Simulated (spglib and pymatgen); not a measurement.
Ba4Na2W2O11: a form to analyse

Ba4Na2W2O11: orthorhombic, a = 8.7098 Å, b = 8.4102 Å, c = 8.5785 Å, α = 90.00°, β = 90.00°, γ = 90.00°.

Give the spacings of the planes (010) and (3 -2 1) and the angle between them.

d(010) = 8.410 Å, d(3 -2 1) = 2.302 Å, angle between normals 123.2°; both lie in the zone [1 0 -3].

Compute d for (111) and (-1 1 0) and their interplanar angle.

d(111) = 4.944 Å, d(-1 1 0) = 6.050 Å, angle between normals 88.4°; both lie in the zone [-1 -1 2].

Give the spacings of the planes (3 0 -2) and (312) and the angle between them.

d(3 0 -2) = 2.404 Å, d(312) = 2.312 Å, angle between normals 69.1°; both lie in the zone [2 -12 3].

The structure is the DFT-relaxed one (GGA, GGA+U or r2SCAN) of Materials Project entry mp-1228581. Worked out with spglib and pymatgen to 0.01 Å.
